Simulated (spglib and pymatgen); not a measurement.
Space group Fm-3m (No. 225); a = 5.7673 Å, b = 5.7673 Å, c = 5.7673 Å, α = 90.00°, β = 90.00°, γ = 90.00°

```
atom  site  symmetry       x       y       z
----  ----  --------  ------  ------  ------
Tb      4b      m-3m  0.5000  0.5000  0.5000
Se      4a      m-3m  0.0000  0.0000  0.0000
```

Q: Which lines does a powder of this crystal give with Cu Kα1 radiation (λ = 1.54056 Å)?

A: Simulated powder pattern, Cu Kα1, λ = 1.54056 Å (kinematic, ideal powder, no thermal factors, no anomalous dispersion; the 30 strongest lines at most, above 1 %, up to 2θ = 90°):

```tsv
2θ (°)	d (Å)	I/Imax (%)	hkl
26.75	3.330	21	(111)
30.99	2.884	100	(200)
44.39	2.039	75	(220)
52.59	1.739	10	(311)
55.12	1.665	26	(222)
64.58	1.442	12	(400)
71.21	1.323	4.2	(331)
73.35	1.290	33	(420)
81.73	1.177	25	(422)
87.89	1.110	3.4	(511)+(333)
```

Structure: Materials Project mp-1561, relaxed with DFT. Analysis: spglib and pymatgen, 0.01 Å.
